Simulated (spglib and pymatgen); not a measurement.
Space group Pnma (No. 62); a = 5.3886 Å, b = 7.6045 Å, c = 5.3838 Å, α = β = γ = 90.00°

```json
[
 {"atom": "Nd", "site": "4c", "symmetry": ".m.", "x": "0.0403", "y": "0.2500", "z": "0.9918"},
 {"atom": "Ni", "site": "4b", "symmetry": "-1", "x": "0.0000", "y": "0.0000", "z": "0.5000"},
 {"atom": "O", "site": "8d", "symmetry": "1", "x": "0.2155", "y": "0.5388", "z": "0.2166"},
 {"atom": "O", "site": "4c", "symmetry": ".m.", "x": "0.4916", "y": "0.2500", "z": "0.0718"}
]
```

Decompose the zone-centre vibrations into irreducible representations and say which are IR or Raman active.

Point group mmm, 20 atoms in the primitive cell, 60 modes. Γ = 7Ag + 5B1g + 7B2g + 5B3g + 8Au + 10B1u + 8B2u + 10B3u. Acoustic: B1u + B2u + B3u. IR active: 9B1u + 7B2u + 9B3u. Raman active: 7Ag + 5B1g + 7B2g + 5B3g. Silent: 8Au. (Labels as in phonopy's character tables, standard setting.)

Coordinates from mp-22106 of the Materials Project (computed, not measured). (spglib and pymatgen; tolerance 0.01 Å.)
